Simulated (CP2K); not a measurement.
## Core excitations of pyrrole

Where do the core excitations of pyrrole lie (C K edge), and which settings decide that?

Program: CP2K 2026.2. Level of theory: linear-response TDDFT with core-valence separation, all-electron GAPW. Results are calculated unless marked as measured.

### Step 1. Set-up

Bond lengths: C1–C2 1.415 Å, C2–C3 1.377 Å, C3–N4 1.370 Å, C1–C5 1.377 Å, N4–C5 1.371 Å, C1–H6 1.082 Å, C2–H7 1.082 Å, C3–H8 1.082 Å, N4–H9 1.012 Å, C5–H10 1.082 Å. Angles: C1–C2–C3 107.3°, C1–C2–H7 126.9°, C3–C2–H7 125.8°, C2–C1–C5 107.3°, C2–C1–H6 126.9°, C5–C1–H6 125.8°, C2–C3–N4 108.0°, C2–C3–H8 131.2°, N4–C3–H8 120.8°, C3–N4–C5 109.3°, C3–N4–H9 125.3°, C5–N4–H9 125.3°, C1–C5–N4 108.0°, C1–C5–H10 131.2°.

### Step 2. Geometry

The start structure is a rough guess, built from the bonding pattern.

The input, run.inp:

```
&GLOBAL
  PROJECT mol
  RUN_TYPE GEO_OPT
  PRINT_LEVEL LOW
  PREFERRED_DIAG_LIBRARY SCALAPACK
&END GLOBAL
&MOTION
  &GEO_OPT
    OPTIMIZER BFGS
    MAX_ITER 60
    MAX_FORCE 6.0E-4
    MAX_DR 6.0E-3
    RMS_DR 3.0E-3
  &END GEO_OPT
&END MOTION
&FORCE_EVAL
  &DFT
    BASIS_SET_FILE_NAME BASIS_MOLOPT_UZH
    POTENTIAL_FILE_NAME POTENTIAL_UZH
    CHARGE 0
    &MGRID
      CUTOFF 320
      REL_CUTOFF 40
    &END MGRID
    &SCF
      EPS_SCF 1.0E-6
      MAX_SCF 60
    &END SCF
    &XC
      &XC_FUNCTIONAL PBE
      &END XC_FUNCTIONAL
    &END XC
  &END DFT
  &SUBSYS
    &CELL
      ABC 12 12 12
      PERIODIC XYZ
    &END CELL
    &TOPOLOGY
      &CENTER_COORDINATES
      &END CENTER_COORDINATES
    &END TOPOLOGY
    &COORD
      C    -0.009900   -1.114200    0.432000
      C    -1.143400   -0.327100    0.117000
      C    -0.684800    0.884900   -0.349000
      N     0.685200    0.856300   -0.326200
      C     1.105900   -0.358600    0.148600
      H    -0.008100   -2.123300    0.823300
      H    -2.182100   -0.613700    0.219200
      H    -1.214400    1.762700   -0.694000
      H     1.291300    1.613600   -0.614600
      H     2.160300   -0.580600    0.243700
    &END COORD
    &KIND C
      BASIS_SET TZV2P-MOLOPT-PBE-GTH-q4
      POTENTIAL GTH-PBE-q4
    &END KIND
    &KIND N
      BASIS_SET TZV2P-MOLOPT-PBE-GTH-q5
      POTENTIAL GTH-PBE-q5
    &END KIND
    &KIND H
      BASIS_SET TZV2P-MOLOPT-PBE-GTH-q1
      POTENTIAL GTH-PBE-q1
    &END KIND
  &END SUBSYS
&END FORCE_EVAL
```

Started as:

```bash
$ OMP_NUM_THREADS=4 cp2k.psmp -i run.inp -o run.out
```

Numbers of over 12 decimals in the logs are rounded to 6 here.

Log:

```text
 [... set-up and first SCF ...]
    14 DIIS/Diag.  0.47E-06    0.8     0.00000052       -35.6546397205 -5.07E-12
  *** SCF run converged in    14 steps ***
  Electronic density on regular grids:        -26.0000000000        0.0000000000
  Core density on regular grids:               25.9999999982       -0.0000000018
  Total charge density on r-space grids:       -0.0000000018
  Total charge density g-space grids:          -0.0000000018
  Overlap energy of the core charge distribution:               2.57397e-06
[...]
Total charge density on r-space grids:       -0.0000000018
  Total charge density g-space grids:          -0.0000000018
  Overlap energy of the core charge distribution:               2.33975e-06
  Self energy of the core charge distribution:                -85.205894
  Core Hamiltonian energy:                                     26.539092
  Hartree energy:                                              34.294953
  Exchange-correlation energy:                                -11.283193
  Total energy:                                               -35.655039
 ENERGY| Total FORCE_EVAL ( QS ) energy [hartree]            -35.655039
```

It took 50 s on 4 threads of Arm Neoverse V1, shared host; peak memory 1.1 GiB.

The optimisation converged. Bond lengths (Å): C1–C2 1.426, C1–C5 1.384, C2–C3 1.384, C3–N4 1.378, N4–C5 1.378, C–H 1.084, N–H 1.012.

### Step 3. C K edge, PBEh(45%), aug-cc-pVDZ

One atom of each bonding pattern is excited: C1 (bonded to 2 C and H), counted 2 times and C3 (bonded to C, N and H), counted 2 times.

The input, run.inp:

```
&GLOBAL
  PROJECT mol
  RUN_TYPE ENERGY
  PRINT_LEVEL LOW
  PREFERRED_DIAG_LIBRARY SCALAPACK
&END GLOBAL
&FORCE_EVAL
  &DFT
    BASIS_SET_FILE_NAME EMSL_BASIS_SETS
    POTENTIAL_FILE_NAME POTENTIAL
    AUTO_BASIS RI_XAS MEDIUM
    CHARGE 0
    &MGRID
      CUTOFF 300
      REL_CUTOFF 50
      NGRIDS 5
    &END MGRID
    &QS
      METHOD GAPW
    &END QS
    &POISSON
      PERIODIC NONE
      PSOLVER WAVELET
    &END POISSON
    &SCF
      SCF_GUESS ATOMIC
      EPS_SCF 1.0E-07
      MAX_SCF 60
    &END SCF
    &XC
      &XC_FUNCTIONAL
        &HYB_GGA_XC_PBEH
          _BETA 0.45
        &END HYB_GGA_XC_PBEH
      &END XC_FUNCTIONAL
      &HF
        FRACTION 0.45
        &MEMORY
          MAX_MEMORY 6000
        &END MEMORY
      &END HF
    &END XC
    &XAS_TDP
      &DONOR_STATES
        DEFINE_EXCITED BY_INDEX
        ATOM_LIST 1 3
        STATE_TYPES 1s 1s
        N_SEARCH 5
        LOCALIZE
      &END DONOR_STATES
      TAMM_DANCOFF T
      N_EXCITED 30
      GRID C 150 200
      &KERNEL
        RI_REGION 3
        &XC_FUNCTIONAL
          &HYB_GGA_XC_PBEH
            _BETA 0.45
          &END HYB_GGA_XC_PBEH
        &END XC_FUNCTIONAL
        &EXACT_EXCHANGE
          FRACTION 0.45
        &END EXACT_EXCHANGE
      &END KERNEL
    &END XAS_TDP
    &LOCALIZE
    &END LOCALIZE
  &END DFT
  &SUBSYS
    &CELL
      ABC 13 13 13
      PERIODIC NONE
    &END CELL
    &TOPOLOGY
      &CENTER_COORDINATES
      &END CENTER_COORDINATES
    &END TOPOLOGY
    &COORD
      C    -0.007275   -1.118229    0.435563
      C    -1.148886   -0.325527    0.118657
      C    -0.692377    0.893290   -0.353260
      N     0.684763    0.854342   -0.332190
      C     1.116965   -0.363419    0.147755
      H    -0.005592   -2.129200    0.828340
      H    -2.189299   -0.613909    0.221669
      H    -1.222894    1.773121   -0.697724
      H     1.291164    1.613992   -0.614391
      H     2.173430   -0.584459    0.245581
    &END COORD
    &KIND C
      BASIS_SET aug-cc-pVDZ
      POTENTIAL ALL
    &END KIND
    &KIND N
      BASIS_SET aug-cc-pVDZ
      POTENTIAL ALL
    &END KIND
    &KIND H
      BASIS_SET aug-cc-pVDZ
      POTENTIAL ALL
    &END KIND
  &END SUBSYS
&END FORCE_EVAL
```

Log:

```text
[banner, memory and clock lines left out]
 [... set-up lines ...]
 [... banner ...]
 TOTAL NUMBERS AND MAXIMUM NUMBERS
  Total number of            - Atomic kinds:                                   3
                             - Atoms:                                         10
                             - Shell sets:                                    65
                             - Shells:                                        70
                             - Primitive Cartesian functions:                120
                             - Cartesian basis functions:                    170
                             - Spherical basis functions:                    160
  Maximum angular momentum of the orbital basis functions:                     2
 SCF PARAMETERS         Density guess:                                    ATOMIC
                        max_scf:                                              60
                        max_scf_history:                                       0
                        max_diis:                                              4
                        eps_scf:                                        1.00E-07
                        eps_scf_history:                                0.00E+00
                        eps_diis:                                       1.00E-01
                        eps_eigval:                                     1.00E-05
                        level_shift [a.u.]:                             0.000000
                        Mixing method:                           DIRECT_P_MIXING
                        No outer SCF
 Extrapolation method: initial_guess
 Number of electrons:                                                         36
 Number of occupied orbitals:                                                 18
 Number of molecular orbitals:                                                18
 Number of orbital functions:                                                160
 Number of independent orbital functions:                                    160
 SCF WAVEFUNCTION OPTIMIZATION
  Step     Update method      Time    Convergence         Total energy    Change
     1 P_Mix/Diag. 0.40E+00    7.1     0.88813169      -211.6203714691 -2.12E+02
     2 P_Mix/Diag. 0.40E+00    1.9     0.51053741      -210.7643014216  8.56E-01
     3 P_Mix/Diag. 0.40E+00    1.8     0.30816504      -210.3719598859  3.92E-01
     4 P_Mix/Diag. 0.40E+00    1.9     0.18830964      -210.1832472838  1.89E-01
     5 P_Mix/Diag. 0.40E+00    1.9     0.11467759      -210.0873392645  9.59E-02
     6 P_Mix/Diag. 0.40E+00    1.9     0.06936170      -210.0362029951  5.11E-02
     7 DIIS/Diag.  0.27E-02    1.9     0.05886588      -210.0078981217  2.83E-02
     8 DIIS/Diag.  0.17E-03    1.9     0.00079006      -209.9689842269  3.89E-02
     9 DIIS/Diag.  0.62E-04    1.9     0.00013346      -209.9689844213 -1.94E-07
    10 DIIS/Diag.  0.51E-04    1.9     0.00013051      -209.9689844292 -7.88E-09
    11 DIIS/Diag.  0.24E-04    1.9     0.00004639      -209.9689844320 -2.80E-09
    12 DIIS/Diag.  0.52E-05    1.9     0.00000711      -209.9689844325 -5.05E-10
    13 DIIS/Diag.  0.25E-05    1.9     0.00000152      -209.9689844326 -3.34E-11
    14 DIIS/Diag.  0.12E-05    1.9     0.00000070      -209.9689844326 -6.22E-12
    15 DIIS/Diag.  0.36E-06    1.9     0.00000028      -209.9689844326 -1.59E-12
    16 DIIS/Diag.  0.14E-06    1.8     0.00000013      -209.9689844326  0.00E+00
    17 DIIS/Diag.  0.13E-06    1.8     0.00000011      -209.9689844326 -1.99E-13
    18 DIIS/Diag.  0.22E-07    1.8     0.00000001      -209.9689844326  1.42E-13
  *** SCF run converged in    18 steps ***
  Electronic density on regular grids:        -26.6540819906        9.3459180094
  Core density on regular grids:               36.0000000000       -0.0000000000
  Hard and soft densities (Lebedev):         -196.9003953643     -187.5544770776
  Total Rho_soft + Rho1_hard - Rho1_soft      -36.0000002773
  Total charge density (r-space):              -0.0000002773
  Total Rho_soft + Rho0_soft (g-space):        -0.0000003305
  Overlap energy of the core charge distribution:               8.33942e-06
  Self energy of the core charge distribution:               -171.302933
  Core Hamiltonian energy:                                    -34.286727
  Hartree energy:                                              66.852397
  Exchange-correlation energy:                                 -6.911779
  Hartree-Fock Exchange energy:                               -13.091718
  GAPW| Exc from hard and soft atomic rho1:                   -10.231357
  GAPW| local Eh = 1 center integrals:                        -40.996876
  Total energy:                                              -209.968984
  !===========================================================================!
  !                              XAS TDP                                      !
  !    Starting TDDFPT driven X-rays absorption spectroscopy calculations     !
  !===========================================================================!
  # Create and initialize the XAS_TDP environment
 LOCALIZE| The spread relative to a set of orbitals is computed
 LOCALIZE| Orbitals to be localized: Those with index between          1 and        5
 LOCALIZE| Spread defined by the Berry phase operator
 LOCALIZE| Optimal unitary transformation generated by Jacobi algorithm
  XAS_TDP| Reference calculation: Restricted Closed-Shell Kohn-Sham
  XAS_TDP| Tamm-Dancoff Approximation (TDA): On
  XAS_TDP| Transition Dipole Representation: VELOCITY
  XAS_TDP| EPS_PGF_XAS: 1.0E-05 (= EPS_PGF_ORB)
  XAS_TDP| EPS_FILTER: 1.0E-10
  XAS_TDP| Radial Grid(s) Info: Kind,  na,  nr
                                   C, 150, 200
  XAS_TDP| RI Region's Radius:  3.00 Ang
  XAS_TDP| XC Kernel Functional(s) used for the kernel:
 [... set-up lines ...]
  XAS_TDP| Exact Exchange Kernel: Yes
  EXACT_EXCHANGE| Scale: 0.450
  EXACT_EXCHANGE| Potential : Coulomb
  EXACT_EXCHANGE| EPS_SCREENING: 1.0E-08
  XAS_TDP| Overlap matrix occupation:  1.00
  # Localizing core orbitals for better identification
    Spread Functional     sum_in -w_i ln(|z_in|^2)    sum_in w_i(1-|z_in|^2)
                          sum_in w_i(1-|z_in|^2)/n
    Initial Spread (Berry) :                13.0423114537       12.2766532853
                                             2.4553306571
    Localization by iterative Jacobi rotation
    Localization  for spin   1 converged in      3 iterations
    Spread Functional     sum_in -w_i ln(|z_in|^2)    sum_in w_i(1-|z_in|^2)
                          sum_in w_i(1-|z_in|^2)/n
    Total Spread (Berry) :                   0.4646776574        0.4642005470
                                             0.0928401094
  # Diagonalize localized MOs wrt the KS matrix in the subspace of each excited
    atom for better donor state identification.
  # Assign the relevant subset of the    5  lowest energy MOs to excited atoms
                    Associated    Associated        Distance to   MO spread (Ang^2)
  Spin  MO index    atom index     atom kind    MO center (Ang)   -w_i ln(|z_ij|^2)
     1         2             3             C          1.016E-04           2.757E-02
     1         4             1             C          1.704E-05           2.757E-02
  # Integrating the xc kernel on the atomic grids ...
      Excited atom, natoms in RI_REGION:
                 1                    8
                 3                    8
  # Computing the RI 3-center Coulomb integrals ...
  # Computing the RI 3-center Exchange integrals for batch    1(/   1) of 2 atoms of kind: C
  # Start of calculations for donor state of type 1s for atom   1 of kind C
    The following localized MO(s) have been associated with the donor state(s)
    based on the overlap with the components of a minimal STO basis:
                                             Spin   MO index     overlap(sum)
                                                1          4          0.98155
    The next best overlap for spin 1 is 0.00000 for MO with index    1
    Mulliken population analysis retricted to the associated MO(s) yields:
                                                  Spin  MO index     charge
                                                     1         4      0.980
    Calculations done:
    First singlet XAS excitation energy (eV):                282.252493
  # Start of calculations for donor state of type 1s for atom   3 of kind C
    The following localized MO(s) have been associated with the donor state(s)
    based on the overlap with the components of a minimal STO basis:
                                             Spin   MO index     overlap(sum)
                                                1          2          0.98739
    The next best overlap for spin 1 is 0.00000 for MO with index    1
    Mulliken population analysis retricted to the associated MO(s) yields:
                                                  Spin  MO index     charge
                                                     1         2      0.987
    Calculations done:
    First singlet XAS excitation energy (eV):                282.671923
  !===========================================================================!
  !     End of TDDFPT driven X-rays absorption spectroscopy calculations      !
  !===========================================================================!
 ENERGY| Total FORCE_EVAL ( QS ) energy [hartree]           -209.968984
```

The job ended after 46 s (4 threads; peak memory 1.8 GiB).

160 basis functions. The leading line of an atom is its first one with 35 % of the strongest within 2.5 eV of its lowest line over the strength cut. The first lines with a strength over 0.0015, states within 0.01 eV together:

| atom | energy (eV) | states | strength, one atom |
| --- | --- | --- | --- |
| C1 (bonded to 2 C and H), 2 alike | 282.25 | 1 | 0.0493 |
|  | 283.81 | 1 | 0.0064 |
|  | 284.24 | 1 | 0.0040 |
|  | 284.37 | 1 | 0.0032 |
|  | 285.48 | 1 | 0.0031 |
|  | 286.48 | 2 | 0.0066 |
|  | 286.58 | 1 | 0.0022 |
| C3 (bonded to C, N and H), 2 alike | 282.67 | 1 | 0.0519 |
|  | 284.43 | 1 | 0.0096 |
|  | 285.34 | 1 | 0.0028 |
|  | 286.00 | 1 | 0.0030 |
|  | 286.26 | 1 | 0.0017 |
|  | 286.42 | 1 | 0.0032 |
|  | 287.21 | 1 | 0.0081 |

On this uncorrected scale the thresholds (GW2X ionisation energy less its shift, from the run below) lie at C1 285.4 and C3 286.4 eV; lines above them are discretised continuum.

Broadened with Gaussians of full width 0.5 eV, alike atoms added (oscillator strength per eV; rows of zeros left out):

| E (eV) | sum | C1 | C3 |
| --- | --- | --- | --- |
| 281.75 | 0.011 | 0.011 | 0.000 |
| 282.00 | 0.093 | 0.092 | 0.001 |
| 282.25 | 0.212 | 0.185 | 0.027 |
| 282.50 | 0.234 | 0.094 | 0.140 |
| 282.75 | 0.194 | 0.012 | 0.182 |
| 283.00 | 0.060 | 0.000 | 0.059 |
| 283.25 | 0.006 | 0.001 | 0.005 |
| 283.50 | 0.009 | 0.008 | 0.000 |
| 283.75 | 0.024 | 0.024 | 0.000 |
| 284.00 | 0.031 | 0.026 | 0.005 |
| 284.25 | 0.054 | 0.028 | 0.026 |
| 284.50 | 0.052 | 0.018 | 0.034 |
| 284.75 | 0.016 | 0.005 | 0.011 |
| 285.00 | 0.010 | 0.006 | 0.004 |
| 285.25 | 0.024 | 0.014 | 0.010 |
| 285.50 | 0.027 | 0.016 | 0.011 |
| 285.75 | 0.018 | 0.006 | 0.012 |
| 286.00 | 0.022 | 0.003 | 0.019 |
| 286.25 | 0.041 | 0.017 | 0.024 |
| 286.50 | 0.054 | 0.037 | 0.017 |
| 286.75 | 0.040 | 0.033 | 0.007 |
| 287.00 | 0.050 | 0.030 | 0.020 |
| 287.25 | 0.066 | 0.027 | 0.039 |
| 287.50 | 0.064 | 0.019 | 0.045 |
| 287.75 | 0.067 | 0.024 | 0.043 |
| 288.00 | 0.071 | 0.038 | 0.034 |
| 288.25 | 0.106 | 0.063 | 0.043 |
| 288.50 | 0.115 | 0.057 | 0.058 |
| 288.75 | 0.073 | 0.035 | 0.038 |
| 289.00 | 0.063 | 0.020 | 0.043 |
| 289.25 | 0.054 | 0.011 | 0.043 |
| 289.50 | 0.029 | 0.011 | 0.018 |
| 289.75 | 0.023 | 0.007 | 0.015 |
| 290.00 | 0.015 | 0.003 | 0.013 |
| 290.25 | 0.010 | 0.003 | 0.006 |
| 290.50 | 0.009 | 0.003 | 0.005 |

### Step 4. GW2X correction, C K edge

Changed: GW2X switched on. The orbitals of the earlier run with this functional and basis are copied in, so most of the SCF is skipped.

run.inp, as its differences from that of step 3:

```diff
@@ -25,3 +25,3 @@
     &SCF
-      SCF_GUESS ATOMIC
+      SCF_GUESS RESTART
       EPS_SCF 1.0E-07
@@ -64,2 +64,4 @@
       &END KERNEL
+      &GW2X
+      &END GW2X
     &END XAS_TDP
```

Log:

```text
 [... SCF ...]
 Total energy:                                              -209.968984
 [...]
  # Start of calculations for donor state of type 1s for atom   1 of kind C
    The following localized MO(s) have been associated with the donor state(s)
    based on the overlap with the components of a minimal STO basis:
                                             Spin   MO index     overlap(sum)
                                                1          4          0.98155
    The next best overlap for spin 1 is 0.00000 for MO with index    1
    Mulliken population analysis retricted to the associated MO(s) yields:
                                                  Spin  MO index     charge
                                                     1         4      0.980
    - GW2X correction for donor MO with spin  1 and MO index    4:
                             iteration                convergence (eV)
                                     1                       11.275223
                                     2                        1.979956
                                     3                        0.024694
                                     4                        0.000003
      Final GW2X shift for this donor MO (eV):   5.821254
    Calculations done:
    First singlet XAS excitation energy (eV):                288.073748
    Ionization potentials for XPS (GW2X):                    291.253279
  # Start of calculations for donor state of type 1s for atom   3 of kind C
    The following localized MO(s) have been associated with the donor state(s)
    based on the overlap with the components of a minimal STO basis:
                                             Spin   MO index     overlap(sum)
                                                1          2          0.98739
    The next best overlap for spin 1 is 0.00000 for MO with index    1
    Mulliken population analysis retricted to the associated MO(s) yields:
                                                  Spin  MO index     charge
                                                     1         2      0.987
    - GW2X correction for donor MO with spin  1 and MO index    2:
                             iteration                convergence (eV)
                                     1                       11.210028
                                     2                        2.181705
                                     3                        0.031466
                                     4                        0.000006
      Final GW2X shift for this donor MO (eV):   5.673603
    Calculations done:
    First singlet XAS excitation energy (eV):                288.345525
    Ionization potentials for XPS (GW2X):                    292.118604
  !===========================================================================!
  !     End of TDDFPT driven X-rays absorption spectroscopy calculations      !
  !===========================================================================!
 ENERGY| Total FORCE_EVAL ( QS ) energy [hartree]           -208.826837
```

The job ended after 16 s (4 threads; peak memory 1.8 GiB).

The closing ENERGY line (-208.827 Ha) differs from the SCF total energy (-209.969 Ha); it is printed after the GW2X step and isn't used here.

Against PBEh(45%) in aug-cc-pVDZ, the leading lines move by +5.82 eV (C1, to 288.07) and +5.68 eV (C3, to 288.35).

| atom | GW2X shift (eV) | core ionisation energy (eV) | leading line (eV) | term value (eV) |
| --- | --- | --- | --- | --- |
| C1 | 5.82 | 291.25 | 288.07 | 3.18 |
| C3 | 5.67 | 292.12 | 288.35 | 3.77 |

(Continued in part 2 of 3.)

[Banner, clock and machine lines of the logs are left out without a mark of their own.]

[Logs are printed without paths, hosts, clocks, repeated set-up lines and the standing remarks that a program may print on its own settings, such as how far it seeks lower states.]

[Hosts, paths, dates, database ids (printed as entryN), source tags and the programs' standing remarks are cut or masked in the printed files.]
